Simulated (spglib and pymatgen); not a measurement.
```yaml
crystal:
  lattice:
    - [4.70767, -3.14481, 0.00000]
    - [4.70767, 3.14481, 0.00000]
    - [-3.35082, 0.00000, 6.68455]
  atoms:
    - { symbol: V, position: [0.41034, 0.40294, 0.20291] }
    - { symbol: V, position: [0.59706, 0.58966, 0.79709] }
    - { symbol: Pb, position: [0.83593, 0.71881, 0.38493] }
    - { symbol: Pb, position: [0.28119, 0.16407, 0.61507] }
    - { symbol: Pb, position: [0.00737, 0.99263, 0.00000] }
    - { symbol: O, position: [0.32358, 0.22292, 0.95938] }
    - { symbol: O, position: [0.77708, 0.67642, 0.04062] }
    - { symbol: O, position: [0.24395, 0.34767, 0.32840] }
    - { symbol: O, position: [0.65233, 0.75605, 0.67160] }
    - { symbol: O, position: [0.33993, 0.74147, 0.23548] }
    - { symbol: O, position: [0.25853, 0.66007, 0.76452] }
    - { symbol: O, position: [0.69803, 0.24881, 0.70511] }
    - { symbol: O, position: [0.75119, 0.30197, 0.29489] }
```

Question: Compute the reciprocal basis b1, b2, b3 (a_i·b_j = 2π δ_ij).

Answer: rows in 1/Å:
```
 0.6673  -0.9990   0.3345
 0.6673   0.9990   0.3345
 0.0000   0.0000   0.9400
```

Zone volume 1.253 Å⁻³.

Question: Reduce the Γ-centred 9×9×7 Monkhorst–Pack mesh by symmetry and time reversal: how many points are left?

Answer: 160 of 567.

Coordinates from mp-19903 of the Materials Project (computed, not measured). Worked out with spglib and pymatgen to 0.01 Å.
